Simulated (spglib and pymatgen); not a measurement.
MgZn₃S₄ in P-43m

Space group P-43m (No. 215); a = b = c = 5.455 Å, α = β = γ = 90.00°

```json
[
 {"atom": "Mg", "site": "1b", "symmetry": "-43m", "x": "0.5000", "y": "0.5000", "z": "0.5000"},
 {"atom": "Zn", "site": "3d", "symmetry": "-42.m", "x": "0.0000", "y": "0.0000", "z": "0.5000"},
 {"atom": "S", "site": "4e", "symmetry": ".3m", "x": "0.2437", "y": "0.2437", "z": "0.2437"}
]
```

Question: List all atoms of the conventional cell.

Answer: 8 atoms, in fractional coordinates:

```json
[
 {"atom": "Mg", "x": "0.5000", "y": "0.5000", "z": "0.5000"},
 {"atom": "Zn", "x": "0.0000", "y": "0.0000", "z": "0.5000"},
 {"atom": "Zn", "x": "0.0000", "y": "0.5000", "z": "0.0000"},
 {"atom": "Zn", "x": "0.5000", "y": "0.0000", "z": "0.0000"},
 {"atom": "S", "x": "0.2437", "y": "0.2437", "z": "0.2437"},
 {"atom": "S", "x": "0.2437", "y": "0.7563", "z": "0.7563"},
 {"atom": "S", "x": "0.7563", "y": "0.2437", "z": "0.7563"},
 {"atom": "S", "x": "0.7563", "y": "0.7563", "z": "0.2437"}
]
```

The structure is the DFT-relaxed one (GGA, GGA+U or r2SCAN) of Materials Project entry mp-1120718. Analysis: spglib and pymatgen, 0.01 Å.
